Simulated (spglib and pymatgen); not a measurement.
Space group P4/mmm (No. 123); a = 4.161 Å, b = 4.161 Å, c = 4.006 Å, α = 90.00°, β = 90.00°, γ = 90.00°

| atom | site | symmetry | x | y | z |
|---|---|---|---|---|---|
| Ce | 1a | 4/mmm | 0.0000 | 0.0000 | 0.0000 |
| Pd | 1c | 4/mmm | 0.5000 | 0.5000 | 0.0000 |
| Rh | 2e | mmm. | 0.0000 | 0.5000 | 0.5000 |

Q: What layers does a cut along (101) meet, and what is the surface unit cell?

A: Surface mesh 4.161 Å × 5.776 Å, angle 90.0°, area 24.03 Å². The stacking repeats (up to a lateral shift) every 2.886 Å. Layers (atoms within 0.1 Å grouped), per mesh:

| layer | height (Å) | atoms | gap to next (Å) |
|---|---|---|---|
| 1 | 0.00 | Pd Rh | 1.44 |
| 2 | 1.44 | Ce Rh | 1.44 |

The structure is the DFT-relaxed one (GGA, GGA+U or r2SCAN) of Materials Project entry mp-1226507. By spglib and pymatgen, symprec 0.01 Å.
